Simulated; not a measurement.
The Bader charge of Yb in a series of structures.

Cell A: YbAl2 (cubic Laves (MgCu2 type), Fd-3m), 6 atoms in the cell; this is a cell whose start was taken from, or built on, an entry of a structure database, and that this text hasn't matched to a measured one; spin state with PBE: no moments, k-point mesh 10×10×10 on the run's own vectors.
```xyz
6
Lattice="0.0000 3.9402 3.9402 3.9402 0.0000 3.9402 3.9402 3.9402 0.0000" Properties=species:S:1:pos:R:3 pbc="T T T"
Yb     1.9701     1.9701     1.9701
Yb     0.0000     0.0000     0.0000
Al     2.9551     2.9551     4.9252
Al     4.9252     4.9252     4.9252
Al     2.9551     4.9252     2.9551
Al     4.9252     2.9551     2.9551
```

Cell B: YbAl3 (Cu3Au type, Pm-3m), 4 atoms in the cell; this is a cell whose start was taken from, or built on, an entry of a structure database, and that this text hasn't matched to a measured one; spin state with PBE: no moments, k-point mesh 12×12×12 on the run's own vectors.
```xyz
4
Lattice="4.2280 0.0000 0.0000 0.0000 4.2280 0.0000 0.0000 0.0000 4.2280" Properties=species:S:1:pos:R:3 pbc="T T T"
Yb     0.0000     0.0000     0.0000
Al     0.0000     2.1140     2.1140
Al     2.1140     0.0000     2.1140
Al     2.1140     2.1140     0.0000
```

Computed with an electronic-structure code (plane waves, PAW), the program's default PAW set, cutoff 420 eV, 500 eV for r2SCAN. The structures are at rest with PBE; other levels are single points on them. Neutral cells; Fermi-Dirac smearing of at most 0.10 eV in the solids, energies taken to zero width. The lattices are those relaxed with PBE, so at other levels the solids can be strained, which adds to the spread. No structure search was made; lower ones may exist. The runs are scalar-relativistic, without spin-orbit coupling. Runs with 4f elements can settle in higher electronic states, so these values are less sure. A dispersion term ran beside these levels; it doesn't touch the electrons. Electrons of density maxima off the nuclei are shared among the atoms. Mean over the atoms, with the range where they differ; positive means electrons lost.

Give the Bader charge of Yb (e) at the level r2SCAN, cell by cell.


| cell | r2SCAN |
|---|---|
| A | 1.21 |
| B | 1.09 |

With r2SCAN the value of A exceeds that of B by 0.12 e.

How do the other levels compare?


```tsv
system	PBE
A	1.10
B	0.98
```

With PBE the value of A exceeds that of B by 0.12 e.

The program is an electronic-structure code.
